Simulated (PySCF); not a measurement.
Gas-phase reaction: TiCl4 + 4 H + O2 + TiO2 → 2 TiCl2(OH)2

Method: PySCF energies (xtb for GFN2) plus ideal-gas RRHO corrections (1 bar). † marks an energy on the PBE0/def2-TZVP geometry and frequencies; other levels use their own. Open shells (unrestricted): H (multiplicity 2), O2 (multiplicity 3); the rest are closed-shell singlets. GFN2 has no spin-polarisation term. B3LYP is the form with VWN-RPA correlation. TiCl2(OH)2: computed as isolated molecules; such fragments, hydroxides, amides, oligomers or adducts are transient or little studied in the gas. Warning, point group unlike the PBE0 one: TiCl2(OH)2 (GFN2-xTB).

| level | ΔH°(298 K), kJ |
|---|---|
| B3LYP/def2-TZVP† | -1837 |
| BLYP/def2-TZVP† | ? |
| GFN2-xTB | ? |
| M06-2X/def2-TZVP† | -1920 |
| PBE0/def2-SVP† | ? |
| ωB97X-V/def2-TZVP† | -1850 |

Some entries are withheld; supply them.


- BLYP/def2-TZVP†, ΔH°(298 K), kJ: -1761
- GFN2-xTB, ΔH°(298 K), kJ: -2461
- PBE0/def2-SVP†, ΔH°(298 K), kJ: -1807
